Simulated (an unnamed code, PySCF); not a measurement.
The pair A = PH3 (SMILES P) (first 4 atoms), B = CH2F2 (SMILES FCF); geometry from B3LYP-D3(BJ)/def2-TZVP.
(charge 0, multiplicity 1):
```xyz
9

P     -0.48407    -0.46317     0.00167
H      0.54724    -1.35075     0.39516
H     -0.61490    -1.03030    -1.29180
H      0.41495     0.54534    -0.42540
F      0.56775     0.65025     2.96292
C     -0.46302     0.03810     3.61551
F     -0.13522    -1.27133     3.79942
H     -1.35115     0.09173     2.98565
H     -0.58304     0.50980     4.59196
```

Frozen-core correlation. CBS: X⁻³ extrapolation of the correlation energy, Hartree–Fock from the larger set. MP2 and its Hartree–Fock in aug-cc-pV(T+d)Z are density fitted.

The values were computed with the unnamed code with Gaussian orbitals; PySCF for the dispersion terms.

The monomers are drawn apart, rigid, along the line of their centres of mass. Counterpoise-corrected interaction energies (kcal/mol):

```json
[
 {"level": "PBE/def2-TZVPPD", "R = 4.861 Å": "-0.4347", "R = 6.194 Å": "-0.1316"},
 {"level": "PBE-D3(BJ)/def2-TZVPPD", "R = 4.861 Å": "-0.6549", "R = 6.194 Å": "-0.1859"},
 {"level": "wB97M-V/def2-TZVPPD", "R = 4.861 Å": "-0.5813", "R = 6.194 Å": "-0.1832"},
 {"level": "MP2/CBS(aug-cc-pV(D+d)Z, aug-cc-pV(T+d)Z) + ΔCCSD(T)/aug-cc-pV(D+d)Z", "R = 4.861 Å": "-0.5737", "R = 6.194 Å": "-0.1816"}
]
```

Problem. R is the distance of the centres of mass. Find the local exponent m of E ∝ R⁻ᵐ between the two points.

Solution. 
m = ln(E₁/E₂)/ln(R₂/R₁): PBE/def2-TZVPPD 4.9; PBE-D3(BJ)/def2-TZVPPD 5.2; wB97M-V/def2-TZVPPD 4.8; MP2/CBS(aug-cc-pV(D+d)Z, aug-cc-pV(T+d)Z) + ΔCCSD(T)/aug-cc-pV(D+d)Z 4.7. For scale, two fixed dipoles give m = 3, dipole and quadrupole 4, quadrupoles 5, and dispersion or dipole-induced dipole 6 at long range; at these distances several terms mix, and what is left of overlap and damping shifts m, so it need not match one of them.
